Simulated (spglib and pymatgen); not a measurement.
Simulated powder pattern, Cu Kα1, λ = 1.54056 Å (kinematic, ideal powder, no thermal factors, no anomalous dispersion; the 14 strongest lines at most, above 1 %, up to 2θ = 90°):

```tsv
2θ (°)	I/Imax (%)
18.51	9.2
33.21	96
40.59	20
42.84	100
42.87	63
45.63	91
47.72	42
66.52	14
68.14	9.4
71.83	29
75.42	30
77.54	20
83.40	9.6
89.35	17
```

Pick the candidate that matches the pattern.
(A) SiNi3, Pm-3m (No. 221), a = b = c = 3.4637 Å, α = β = γ = 90.00°
(B) Ga5Ni, I4/mcm (No. 140), a = b = 6.2814 Å, c = 9.5777 Å, α = β = γ = 90.00°
(C) Ga3Ni2, P-3m1 (No. 164), a = b = 4.0109 Å, c = 4.8649 Å, α = β = 90.00°, γ = 120.00°
(D) Ni2Ge, P6₃/mmc (No. 194), a = b = 3.9798 Å, c = 5.0239 Å, α = β = 90.00°, γ = 120.00°

B, Ga5Ni, I4/mcm (No. 140), a = b = 6.2814 Å, c = 9.5777 Å, α = β = γ = 90.00°

Other candidates: SiNi3, DFT-relaxed, Materials Project mp-828; Ga3Ni2, DFT-relaxed, Materials Project mp-11397; Ni2Ge, DFT-relaxed, Materials Project mp-1594.

Structure: Materials Project mp-1095578, relaxed with DFT. Worked out with spglib and pymatgen to 0.01 Å.
